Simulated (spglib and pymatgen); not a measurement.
Space group P4mm (No. 99); a = b = 4.0976 Å, c = 5.4522 Å, α = β = γ = 90.00°

```json
[
 {"atom": "Nd", "site": "1b", "symmetry": "4mm", "x": "0.5000", "y": "0.5000", "z": "0.6995"},
 {"atom": "Si", "site": "1a", "symmetry": "4mm", "x": "0.0000", "y": "0.0000", "z": "0.9687"},
 {"atom": "Pt", "site": "2c", "symmetry": "2mm.", "x": "0.0000", "y": "0.5000", "z": "0.1955"},
 {"atom": "Pt", "site": "1a", "symmetry": "4mm", "x": "0.0000", "y": "0.0000", "z": "0.5490"}
]
```

### Question
Generate every atomic position in the conventional cell.

### Answer
5 atoms, in fractional coordinates:

| atom | x | y | z |
|---|---|---|---|
| Nd | 0.5000 | 0.5000 | 0.6995 |
| Si | 0.0000 | 0.0000 | 0.9687 |
| Pt | 0.0000 | 0.5000 | 0.1955 |
| Pt | 0.5000 | 0.0000 | 0.1955 |
| Pt | 0.0000 | 0.0000 | 0.5490 |

Structure: Materials Project mp-1206778, relaxed with DFT. Worked out with spglib and pymatgen to 0.01 Å.
